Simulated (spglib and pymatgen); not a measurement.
**PdAu₃ in I4/mmm**

Space group I4/mmm (No. 139); a = b = 4.1052 Å, c = 8.0053 Å, α = β = γ = 90.00°

```csv
atom,site,symmetry,x,y,z
Pd,2a,4/mmm,0.0000,0.0000,0.0000
Au,4d,-4m2,0.0000,0.5000,0.2500
Au,2b,4/mmm,0.0000,0.0000,0.5000
```

### Question
Do the factor-group analysis of the Γ-point phonons.

### Answer
Point group 4/mmm, 4 atoms in the primitive cell, 12 modes. Γ = B1g + Eg + 3A2u + 3Eu. Acoustic: A2u + Eu. IR active: 2A2u + 2Eu. Raman active: B1g + Eg. Silent: none. (Labels as in phonopy's character tables, standard setting.)

Structure: Materials Project mp-973839, relaxed with DFT. (spglib and pymatgen; tolerance 0.01 Å.)
